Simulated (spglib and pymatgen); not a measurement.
Space group Cmce (No. 64); a = 13.225 Å, b = 9.659 Å, c = 9.647 Å, α = β = γ = 90.00°

| atom | site | symmetry | x | y | z |
|---|---|---|---|---|---|
| Zr | 8d | 2.. | 0.3104 | 0.0000 | 0.0000 |
| Zr | 4a | 2/m.. | 0.0000 | 0.0000 | 0.0000 |
| Zr | 8e | .2. | 0.2500 | 0.2510 | 0.2500 |
| Zr | 8f | m.. | 0.0000 | 0.3184 | 0.1820 |
| Pt | 16g | 1 | 0.1460 | 0.4982 | 0.2915 |
| Pt | 16g | 1 | 0.1460 | 0.2094 | 0.0012 |
| Pt | 8f | m.. | 0.5000 | 0.1077 | 0.1077 |

Task: List the strongest reflections for neutron radiation (λ = 1.5401 Å).

Result: Simulated powder pattern, neutron, λ = 1.5401 Å (kinematic, ideal powder, no thermal factors, coherent scattering alone; the 30 strongest lines at most, above 1 %, up to 2θ = 90°):

| 2θ (°) | d (Å) | I/Imax (%) | hkl |
|---|---|---|---|
| 35.73 | 2.510 | 34 | (331) |
| 35.75 | 2.509 | 35 | (313) |
| 37.19 | 2.415 | 19 | (040) |
| 37.24 | 2.412 | 19 | (004) |
| 37.84 | 2.375 | 100 | (422) |
| 39.69 | 2.268 | 17 | (240) |
| 39.74 | 2.266 | 16 | (204) |
| 40.17 | 2.242 | 27 | (133) |
| 40.90 | 2.204 | 23 | (600) |
| 44.77 | 2.022 | 27 | (333) |
| 46.52 | 1.950 | 11 | (440) |
| 46.56 | 1.948 | 10 | (404) |
| 48.50 | 1.875 | 14 | (151) |
| 48.55 | 1.873 | 13 | (115) |
| 49.15 | 1.852 | 12 | (622) |
| 53.65 | 1.706 | 30 | (044) |
| 55.52 | 1.653 | 11 | (800) |
| 63.98 | 1.454 | 18 | (733) |
| 69.60 | 1.349 | 11 | (644) |
| 70.29 | 1.338 | 23 | (751) |
| 70.34 | 1.337 | 24 | (715) |
| 72.39 | 1.304 | 27 | (355) |
| 77.28 | 1.233 | 25 | (10 2 2) |
| 78.38 | 1.219 | 26 | (373) |
| 78.45 | 1.218 | 25 | (337) |
| 83.19 | 1.160 | 10 | (10 4 0) |
| 83.22 | 1.160 | 10 | (10 0 4) |
| 84.59 | 1.144 | 11 | (664) |
| 84.62 | 1.144 | 11 | (646) |
| 88.20 | 1.107 | 13 | (755) |

The structure is the DFT-relaxed one (GGA, GGA+U or r2SCAN) of Materials Project entry mp-1207440. By spglib and pymatgen, symprec 0.01 Å.
